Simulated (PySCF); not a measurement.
disilene (H4Si2), SMILES [SiH2]=[SiH2].

Geometry optimised at TPSSh-D3(BJ)/def2-TZVP.

Level of theory: B3LYP/def2-TZVPD in PySCF.

Isolated molecule, no solvent.

* **total energy**: -581.38050 hartree
* **point group**: C2h
* **highest occupied level**: -5.92 eV
* **lowest empty level**: -2.24 eV
* **orbital gap**: 3.68 eV
* **dipole moment**: 0.00 D
* **quadrupole, principal values (traceless, Buckingham form, about the centre of nuclear charge)**: -2.79, -0.02, 2.81 D·Å
* **mean static polarisability**: 75.1 bohr³ (11.13 Å³)
* **polarisability, principal values**: 59.9, 62.5, 103.0 bohr³
